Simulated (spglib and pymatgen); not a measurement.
This cell was written in a non-standard basis with a shifted origin.

```yaml
crystal:
  lattice:
    - [3.23558, 0.00000, -5.00147]
    - [0.00000, 3.23558, 0.00000]
    - [0.00000, 3.23558, 5.00147]
  atoms:
    - { symbol: H, position: [0.76341, 0.31445, 0.22893] }
    - { symbol: H, position: [0.76341, 0.81445, 0.72893] }
    - { symbol: Zr, position: [0.26341, 0.06445, 0.47893] }
    - { symbol: Zr, position: [0.76341, 0.56445, 0.47893] }
```

Question: Find the space group, the conventional cell and the occupied Wyckoff positions.

Answer: Tetragonal, point group 4/mmm, Pearson symbol tP4; the primitive cell holds 4 atoms. Sites, in one of the equivalent choices of origin:

Space group P4₂/mmc (No. 131); a = b = 3.236 Å, c = 5.001 Å, α = β = γ = 90.00°

```
atom  site  symmetry       x       y       z
----  ----  --------  ------  ------  ------
Zr      2d      mmm.  0.5000  0.0000  0.0000
H       2f      -4m2  0.5000  0.5000  0.2500
```

Coordinates from mp-697179 of the Materials Project (computed, not measured). Analysis: spglib and pymatgen, 0.01 Å.
